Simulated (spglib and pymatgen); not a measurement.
This cell was written in a non-standard basis with a shifted origin.

```
NaMnF3
1.0
   -9.67327    -0.29148     1.50900
   -9.31308     4.17030     4.67979
   -3.97089     2.59983    -3.20730
F Mn Na
12 4 4
Cartesian
-11.77902   4.40174   1.12601
-16.60878   3.90636   4.13529
-12.57015   3.12705   3.61894
-10.34308   2.63253  -0.68325
 -5.49958   2.42863   0.81703
 -9.70351   4.21745   3.52249
-14.51179   4.96961   2.40092
-14.38171   3.41184  -0.16690
 -7.57508   2.61292  -1.57945
-12.44008   1.56928   1.05112
-18.63804   4.66363   2.14601
 -8.31383   1.87526   1.30603
 -8.81939   1.18429  -0.61387
 -6.65385   2.11527   2.57517
 -1.99731   0.03012   0.23528
-13.47593   3.26944   1.72602
-10.31696   2.77565   1.89689
-16.63491   3.76324   1.55515
-14.48190   4.53894   4.63385
-12.46996   1.99995  -1.18181
```

**Question.** Find the space group, the conventional cell and the occupied Wyckoff positions.

**Answer.** Orthorhombic, point group mmm, Pearson symbol oP20; the primitive cell holds 20 atoms. Sites, in one of the equivalent choices of origin:

Space group Pnma (No. 62); a = 5.7283 Å, b = 7.9448 Å, c = 5.4855 Å, α = β = γ = 90.00°

```csv
atom,site,symmetry,x,y,z
Na,4c,.m.,0.4381,0.2500,0.0174
Mn,4a,-1,0.0000,0.0000,0.0000
F,4c,.m.,0.0570,0.2500,0.8750
F,8d,1,0.1941,0.0661,0.3108
```

Coordinates from mp-560242 of the Materials Project (computed, not measured). Analysis: spglib and pymatgen, 0.01 Å.
